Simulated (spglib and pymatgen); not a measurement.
```cif
data_Cl8In8Te8
_chemical_formula_sum 'In8 Te8 Cl8'
_space_group_name_H-M_alt 'P21/c'
_space_group_IT_number 14
_space_group_name_Hall '-P 2ybc'
_cell_length_a 7.62164
_cell_length_b 14.29310
_cell_length_c 7.20347
_cell_angle_alpha 90.000
_cell_angle_beta 93.087
_cell_angle_gamma 90.000
loop_
_space_group_symop_operation_xyz
  'x, y, z'
  '-x, -y, -z'
  '-x, y+1/2, -z+1/2'
  'x, -y+1/2, z+1/2'
loop_
_atom_site_label
_atom_site_type_symbol
_atom_site_symmetry_multiplicity
_atom_site_Wyckoff_symbol
_atom_site_fract_x
_atom_site_fract_y
_atom_site_fract_z
_atom_site_occupancy
In1 In 4 e 0.20376 0.47654 0.37038 1
In2 In 4 e 0.17911 0.18950 0.37036 1
Te1 Te 4 e 0.15424 0.00135 0.25824 1
Te2 Te 4 e 0.38891 0.32812 0.22039 1
Cl1 Cl 4 e 0.93684 0.23454 0.01491 1
Cl2 Cl 4 e 0.60855 0.10134 0.22309 1
```

Task: Compute the powder pattern for Cu Kα radiation (λ = 1.54184 Å).

Result: Simulated powder pattern, Cu Kα, λ = 1.54184 Å (kinematic, ideal powder, no thermal factors, no anomalous dispersion; the 30 strongest lines at most, above 1 %, up to 2θ = 90°):

```
2θ (°)  d (Å)  I/Imax (%)       hkl
------  -----  ----------  --------
11.63   7.611          11     (100)
13.18   6.718         100     (110)
17.02   5.210          13     (120)
20.68   4.295          20  (-1 2 1)
22.38   3.972          27     (031)
23.38   3.805          14     (200)
24.76   3.597          30     (002)
24.92   3.573          16     (040)
26.54   3.359          12     (220)
26.65   3.345          14  (-2 1 1)
27.58   3.235          27     (140)
27.82   3.207          35     (211)
28.00   3.186          28     (102)
28.71   3.110          16     (112)
29.66   3.012          24  (-1 2 2)
30.03   2.976          47  (-1 4 1)
32.09   2.790          25  (-2 3 1)
35.25   2.546          13     (202)
36.95   2.433          15  (-1 4 2)
37.14   2.421          12     (241)
37.76   2.382          18     (060)
42.87   2.110          23     (331)
42.98   2.105          13  (-3 1 2)
43.33   2.088          20  (-1 3 3)
43.76   2.069          10     (340)
44.49   2.036          16     (133)
45.68   1.986          11     (062)
46.02   1.972          16     (170)
46.27   1.962          12     (213)
53.24   1.721          11  (-4 0 2)
```

Structure: Materials Project mp-504630, relaxed with DFT. Analysis: spglib and pymatgen, 0.01 Å.
